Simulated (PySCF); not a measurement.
C2H5BFNO. Atoms are numbered in the order given.

```xyz
11

N      2.0757    -0.1842    -0.2136
B      0.6940    -0.3227    -0.1152
O     -0.1330    -1.1463    -0.8619
C     -1.3192    -0.5602    -0.2586
C     -0.5125     0.3120     0.7282
F     -0.7431     1.6751     0.6353
H      2.6038     0.4596     0.3602
H      2.6261    -0.6842    -0.9023
H     -1.9687    -1.3377     0.1769
H     -1.8883     0.0424    -0.9853
H     -0.6312     0.0071     1.7814
```

The structure is a stationary point at B3LYP-D3(BJ)/def2-SVP. The structure was generated by enumeration; whether it is a known compound was not checked. One conformer was computed; it need not be the lowest.

Level of theory: M06-2X/def2-TZVP run with PySCF.

ESP charges are fitted to the potential on shells at 1.4 to 2.0 van der Waals radii. Atomic charges (e):

```csv
atom,Mulliken,IAO,ESP fit,meta-Löwdin,Löwdin
N1,-0.53,-0.60,-1.18,-0.49,0.05
B2,0.30,0.44,0.71,0.34,-0.80
O3,-0.33,-0.47,-0.43,-0.44,0.31
C4,-0.05,-0.04,-0.04,0.01,-0.20
C5,-0.02,0.01,-0.04,0.06,-0.24
F6,-0.24,-0.33,-0.24,-0.33,0.09
H7,0.26,0.29,0.45,0.25,0.19
H8,0.26,0.28,0.47,0.25,0.19
H9,0.12,0.14,0.09,0.11,0.12
H10,0.13,0.15,0.13,0.12,0.13
H11,0.12,0.14,0.09,0.11,0.14
```

Computed Mayer and Wiberg (Löwdin basis) orders of the bonds:
| bond | Mayer | Wiberg |
|---|---|---|
| N1–B2 | 1.37 | 1.86 |
| B2–O3 | 1.21 | 1.75 |
| O3–C4 | 0.91 | 1.28 |
| B2–C5 | 0.99 | 1.07 |
| C4–C5 | 0.96 | 1.14 |
| C5–F6 | 0.95 | 1.61 |
| N1–H7 | 0.91 | 0.89 |
| N1–H8 | 0.90 | 0.89 |
| C4–H9 | 0.95 | 0.89 |
| C4–H10 | 0.95 | 0.88 |
| C5–H11 | 0.97 | 0.83 |
